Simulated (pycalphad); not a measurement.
An equivalent pycalphad script:

```python
from pycalphad import Database, equilibrium, calculate, variables as v
import numpy as np
db = Database('COST507.tdb')
comps = ['AL', 'ZN', 'SN', 'VA']
phases = ['BCT_A5', 'FCC_A1', 'HCP_ZN', 'LIQUID']
eq = equilibrium(db, comps, phases, {v.X('ZN'): 0.0438, v.X('SN'): 0.0046, v.T: np.arange(1100, 349, -25), v.P: 101325, v.N: 1}, output=['HM', 'SM'])
```

Computed with pycalphad from the COST 507 light-alloy database (1999), at 1 atm. The database dates from 1999; later assessments differ in places, in temperatures and in the compounds included. Phase fractions are per mole of atoms.

Results at three of the temperatures:

```
T = 975.00 K, P = 101325 Pa, N = 1 mol of atoms
G = -42998 J/mol, H = 30535 J/mol, S = 75.42 J/(mol K)  (SER reference)
chemical potentials (J/mol): Al -41227, Zn -75552, Sn -99476
phase             fraction      x(Al)      x(Zn)      x(Sn)
LIQUID              1.0000     0.9516     0.0438     0.0046
```

```
T = 775.00 K, P = 101325 Pa, N = 1 mol of atoms
G = -30053 J/mol, H = 13776 J/mol, S = 56.55 J/(mol K)  (SER reference)
chemical potentials (J/mol): Al -29073, Zn -48840, Sn -53843
phase             fraction      x(Al)      x(Zn)      x(Sn)
FCC_A1              0.9921     0.9564     0.0427   0.000958
LIQUID              0.0079     0.3528     0.1860     0.4612
```

```
T = 500.00 K, P = 101325 Pa, N = 1 mol of atoms
G = -16149 J/mol, H = 5821 J/mol, S = 43.94 J/(mol K)  (SER reference)
chemical potentials (J/mol): Al -15738, Zn -23872, Sn -27628
phase             fraction      x(Al)      x(Zn)      x(Sn)
FCC_A1              0.9947     0.9565     0.0434   3.83e-05
LIQUID              0.0053     0.0177     0.1139     0.8685
```

Changes of the phase set, refined by bisection:

| T (K) | phases above | phases below |
|---|---|---|
| 914.0 | liquid | fcc + liquid |
| 476.3 | fcc + liquid | bct (Sn) + fcc + liquid |
| 476.1 | bct (Sn) + fcc + liquid | bct (Sn) + fcc |
| 446.2 | bct (Sn) + fcc | bct (Sn) + fcc + hcp (Zn) |

FCC_A1 is fcc.
